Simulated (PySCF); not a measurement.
Members of the series GeXY, Y = methyl; each row names its spin state. Gas-phase values, no solvent. One relaxed conformer stands for each flexible species; it need not be the lowest. Strings in code marks are SMILES.

The HOMO from two functionals at the same geometries (B3LYP-D3(BJ)/def2-TZVP), both in PySCF: PBE-D3(BJ)/def2-TZVP and B3LYP-D3(BJ)/def2-TZVP. B3LYP has the VWN-RPA correlation part, as in Gaussian. 

| species | PBE-D3(BJ)/def2-TZVP (eV) | B3LYP-D3(BJ)/def2-TZVP (eV) |
|---|---|---|
| X = fluoro, multiplicity 1 (`[F][Ge][CH3]` (lower singlet)) | -5.74 | -6.70 |
| X = chloro, multiplicity 1 (`[CH3][Ge][Cl]` (lower singlet)) | -5.80 | -6.71 |
| X = hydroxy, multiplicity 1 (`[CH3][Ge][OH]` (lower singlet; C–Ge–O–H torsion 0°)) | -5.56 | -6.47 |
| X = amino, multiplicity 1 (`[Ge]([NH2])[CH3]` (lower singlet)) | -5.19 | -6.08 |
| X = mercapto, multiplicity 1 (`[Ge]([CH3])[SH]` (lower singlet; C–Ge–S–H torsion 0°)) | -5.72 | -6.58 |
| X = vinyl, multiplicity 1 (`C=[CH][Ge][CH3]` (lower singlet; C–C–Ge–C torsion 180°)) | -5.13 | -6.00 |

Over these rows, drawn at random from the members with no instability flagged (it was tested for open shells, ions and some series alone), PBE minus B3LYP-D3(BJ): mean +0.90 eV, from +0.86 eV to +0.96 eV.
